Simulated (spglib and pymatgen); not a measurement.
The cell below is in an arbitrary setting: basis, origin, orientation and order of atoms are not standard.

```yaml
crystal:
  lattice:
    - [-5.99880, 11.60540, 3.58752]
    - [5.99880, 0.00000, 0.00000]
    - [-5.99880, 0.00000, -3.58752]
  atoms:
    - { symbol: B, position: [0.72571, 0.04640, 0.33103] }
    - { symbol: B, position: [0.09649, 0.36294, 0.70181] }
    - { symbol: B, position: [0.95746, 0.68547, 0.56278] }
    - { symbol: B, position: [0.88087, 0.28118, 0.48619] }
    - { symbol: B, position: [0.44133, 0.90210, 0.04665] }
    - { symbol: B, position: [0.22571, 0.12138, 0.83103] }
    - { symbol: B, position: [0.72051, 0.34865, 0.32583] }
    - { symbol: B, position: [0.36474, 0.00003, 0.97006] }
    - { symbol: B, position: [0.59649, 0.28796, 0.20181] }
    - { symbol: B, position: [0.86474, 0.72387, 0.47006] }
    - { symbol: B, position: [0.94133, 0.12816, 0.54665] }
    - { symbol: B, position: [0.38087, 0.50724, 0.98619] }
    - { symbol: B, position: [0.60169, 0.61101, 0.20701] }
    - { symbol: B, position: [0.10169, 0.06069, 0.70701] }
    - { symbol: B, position: [0.22051, 0.79833, 0.82583] }
    - { symbol: B, position: [0.45746, 0.40931, 0.06278] }
    - { symbol: Gd, position: [0.56138, 0.37738, 0.66670] }
    - { symbol: Gd, position: [0.06138, 0.13308, 0.16670] }
    - { symbol: Gd, position: [0.76082, 0.27626, 0.86614] }
    - { symbol: Gd, position: [0.26082, 0.03196, 0.36614] }
    - { symbol: Os, position: [0.50395, 0.74992, 0.60927] }
    - { symbol: Os, position: [0.81825, 0.87852, 0.92357] }
    - { symbol: Os, position: [0.00395, 0.53082, 0.10927] }
    - { symbol: Os, position: [0.31825, 0.65942, 0.42357] }
```

Determine the space group and list the independent atoms.

Orthorhombic, point group mmm, Pearson symbol oP24; the primitive cell holds 24 atoms. Sites, in one of the equivalent choices of origin:

Space group Pbam (No. 55); a = 5.999 Å, b = 11.605 Å, c = 3.588 Å, α = β = γ = 90.00°

```tsv
atom	site	symmetry	x	y	z
Gd	4g	..m	0.1279	0.1503	0.0000
B	4h	..m	0.2875	0.3146	0.5000
B	4h	..m	0.3630	0.4698	0.5000
B	4h	..m	0.3881	0.0464	0.5000
B	4h	..m	0.4748	0.1906	0.5000
Os	4g	..m	0.1404	0.4072	0.0000
```

Structure: Materials Project mp-1191685, relaxed with DFT. Analysis: spglib and pymatgen, 0.01 Å.
